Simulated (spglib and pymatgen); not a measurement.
An unreduced description of a crystal follows.

```
KPAuSe3
1.0
    1.84415     7.02908    -3.88654
    2.51659     3.32681   -10.26329
   -3.88927     3.82013    -6.92663
Au K P Se
2 2 2 6
Direct
  0.81724   0.81125   0.72518
  0.30340   0.32509   0.72518
  0.51703   0.76999   0.32154
  0.60361   0.36635   0.12882
  0.18602   0.04387   0.77378
  0.93462   0.09247   0.67658
  0.55827   0.89005   0.58050
  0.14432   0.85420   0.15312
  0.05735   0.39097   0.58050
  0.06329   0.74537   0.86986
  0.56237   0.24629   0.86986
  0.97632   0.28214   0.29724
```

**Question.** Determine the space group and list the independent atoms.

**Answer.** Monoclinic, point group 2/m, Pearson symbol mS24; the primitive cell holds 12 atoms. Sites, in one of the equivalent choices of origin:

Space group C2/m (No. 12); a = 12.4429 Å, b = 7.4042 Å, c = 8.2410 Å, α = γ = 90.00°, β = 114.56°

```tsv
atom	site	symmetry	x	y	z
K	4i	m	0.2982	0.0000	0.2549
P	4i	m	0.0243	0.0000	0.6500
Se	4i	m	0.2860	0.5000	0.2020
Se	8j	1	0.0723	0.2505	0.3248
Au	4g	2	0.0000	0.2569	0.0000
```

Coordinates from mp-862850 of the Materials Project (computed, not measured). Analysis: spglib and pymatgen, 0.01 Å.
